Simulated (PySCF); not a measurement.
Gas-phase reaction: Al2H6 + 2 NH2 + 4 Cl ⇌ 2 AlCl2NH2 + 3 H2

Method: PySCF energies plus ideal-gas RRHO corrections (1 bar). † marks an energy on the PBE0/def2-TZVP geometry and frequencies; other levels use their own. MP2 and CCSD(T) freeze the core. 6-31G* has spherical d functions here. Open shells (unrestricted): NH2 (multiplicity 2), Cl (multiplicity 2, electronic degeneracy 6); the rest are closed-shell singlets. Spin-orbit splitting is ignored; it lowers the true energy and changes the entropy of Cl. B3LYP is the form with VWN-RPA correlation. Al2H6, AlCl2NH2: computed as isolated molecules; such fragments, hydroxides, amides, oligomers or adducts are transient or little studied in the gas. MP2 isn't extrapolated to the basis-set limit; its ΔH°(298 K) is -1897.7 kJ in def2-SVP and -2028.7 kJ in def2-TZVPP. CCSD(T) isn't extrapolated to the basis-set limit; its ΔH°(298 K) is -1783.8 kJ in def2-SVP and -1890.8 kJ in def2-TZVPP. The harmonic model lacks anharmonicity and excited electronic states, which grow with temperature; levels with a mode under 35 cm⁻¹ are left out.

| level | ΔE electronic, kJ | ΔH°(298 K), kJ | ΔS°(298 K), J/K | ΔG°(1200 K), kJ |
|---|---|---|---|---|
| B3LYP/6-31G* | -1837 | -1818 | -300 | -1472 |
| B3LYP/def2-TZVP† | -1883 | -1865 | -301 | -1517 |
| CCSD(T)/def2-TZVPP† | -1910 | -1891 | -301 | -1543 |
| HF/6-31G* | -1427 | -1408 | -305 | -1056 |
| HF/def2-TZVP† | -1490 | -1471 | -301 | -1123 |
| MP2/def2-SVP† | -1917 | -1898 | -301 | -1550 |
| PBE/def2-SVP | -1947 | -1928 | -297 | -1585 |
| PBE0/def2-TZVP | -1924 | -1905 | -301 | -1557 |
| r2SCAN/def2-TZVP† | -1958 | -1939 | -301 | -1591 |
| LDA/def2-TZVP† | -2193 | -2174 | -301 | -1826 |
| ωB97M-V/def2-TZVP† | -1978 | -1959 | -301 | -1611 |
ΔH° is lowest at LDA/def2-TZVP† and highest at HF/6-31G*. No reference value is set beside these.
